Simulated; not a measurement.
Consider the formation energy of the neutral 4 V_Ca in CaTiS2 (P-3m1). Reaction: 8 CaTiS2 (P-3m1) → cell A + 4 Ca (fcc).

Cell A: a supercell of 32 sites of CaTiS2 (P-3m1) with four empty Ca sites amid 6 S; the closest two of these centres are 3.6 Å apart, the farthest 7.5 Å; the host is a structure built by hand that this text hasn't matched to a measured one; partly filled levels (a metallic host or states in the gap) with PBE; spin state with PBE: parallel moments, net moment 7.8 μB a cell, k-point mesh 4×4×2.
```xyz
28
Lattice="7.2947 0.0000 0.0000 -3.6473 6.3174 0.0000 0.0000 0.0000 13.0959" Properties=species:S:1:pos:R:3 pbc="T T T"
S     -0.0493     2.0943     1.3302
S      1.8019     1.0545     5.1082
Ti    -0.1256    -0.0568    -0.0823
S      0.0136     2.1258     8.0054
S      1.8595     1.0905    11.7791
Ti     0.1148     0.0811     6.6454
S     -1.8713     5.2521     1.3292
S     -0.0203     4.2128     5.1076
Ti    -1.9518     3.0986    -0.0839
S     -1.8114     5.2846     8.0027
S      0.0358     4.2486    11.7792
Ti    -1.7049     3.2373     6.6453
S      3.6557     2.1274     1.4558
S      5.5095     1.0900     5.2319
Ti     3.7620     0.0815     0.0969
S      3.6007     2.0933     7.8787
S      5.4489     1.0541    11.6540
Ti     3.5231    -0.0581     6.4665
S      1.8355     5.2870     1.4547
S      3.6852     4.2470     5.2325
Ti     1.9377     3.2410     0.0963
S      1.7764     5.2521     7.8795
S      3.6248     4.2143    11.6552
Ti     1.6994     3.1000     6.4666
Ca    -0.0044     0.0118     3.2815
Ca     3.6391     0.0136     9.8289
Ca    -1.8291     3.1724     3.2804
Ca     1.8190     3.1725     9.8297
```

Reference: Ca (fcc, Fm-3m), 1 atom in the cell, k-point mesh 18×18×18 on the run's own vectors. Conventional cell: a = b = c = 5.5264 Å, α = β = γ = 90.00°.

Reference: CaTiS2 (P-3m1), 32 atoms in the cell, the relaxed perfect crystal repeated, atoms not moved again; this is a structure built by hand that this text hasn't matched to a measured one; metallic (partly filled levels) with PBE; spin state with PBE: run without spin, k-point mesh 4×4×2 on the run's own vectors.

All numbers come from an electronic-structure code, plane waves with PAW, the program's default PAW set, cutoff 420 eV. The structures are at rest with PBE, within the held lattices. Neutral cells; Fermi-Dirac smearing of at most 0.10 eV in the solids, energies taken to zero width. Larger cells are relaxed from a start prepared with the learned potential CHGNet, on a coarser mesh till forces fall under 0.03 eV/Å, which some starts already meet. A dispersion term (D3(BJ), or D4 for r2SCAN) was computed beside these levels and is taken off wherever the name lacks it. Space groups of crystals are read within 0.01 Å. Static lattices, no vibrational contributions. Cells are local rest points, mostly with their start's symmetry. Spin states are those reached from the starting moments, not proven ground states. Values are for these cell sizes. The cell is small for its defects, so this is an ordered compound on the host's lattice rather than an isolated defect. The value holds for the reservoirs listed; other chemical potentials shift it.

### Question
What value does PBE give?

### Answer
6.14 eV, for 8 CaTiS2 (P-3m1) → cell A + 4 Ca (fcc).
